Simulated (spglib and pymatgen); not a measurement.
Space group Pmma (No. 51); a = 26.3906 Å, b = 4.0059 Å, c = 7.4177 Å, α = β = γ = 90.00°

```
atom  site  symmetry       x       y       z
----  ----  --------  ------  ------  ------
Y       4j       .m.  0.1500  0.5000  0.4270
Y       2f       mm2  0.7500  0.5000  0.1986
Y       4j       .m.  0.6056  0.5000  0.0759
Mg      4i       .m.  0.1900  0.0000  0.0944
Mg      4j       .m.  0.0236  0.5000  0.2998
Mg      4i       .m.  0.0613  0.0000  0.5972
Mg      2e       mm2  0.2500  0.0000  0.4609
Mg      2a     .2/m.  0.0000  0.0000  0.0000
Cu      2f       mm2  0.2500  0.5000  0.2176
Cu      4i       .m.  0.0888  0.0000  0.2163
Cu      4i       .m.  0.1671  0.0000  0.7168
```

Q: List the spots of the zero-order Laue zone for the beam along [001].

A: one of each Friedel pair, out to 0.45 1/Å (kinematic intensities, thin crystal, no double diffraction; above 0.5 % of the strongest):

```tsv
hkl	g (1/Å)	d (Å)	I (%)
200	0.076	13.195	5.0
400	0.152	6.598	8.8
600	0.227	4.398	1.7
010	0.250	4.006	7.2
210	0.261	3.833	1.7
2 -1 0	0.261	3.833	1.7
410	0.292	3.424	1.0
4 -1 0	0.292	3.424	1.0
800	0.303	3.299	7.1
610	0.338	2.962	1.1
6 -1 0	0.338	2.962	1.1
10 0 0	0.379	2.639	2.2
810	0.393	2.546	36
8 -1 0	0.393	2.546	36
10 1 0	0.454	2.204	4.3
10 -1 0	0.454	2.204	4.3
```

Structure: Materials Project mp-646125, relaxed with DFT. (spglib and pymatgen; tolerance 0.01 Å.)
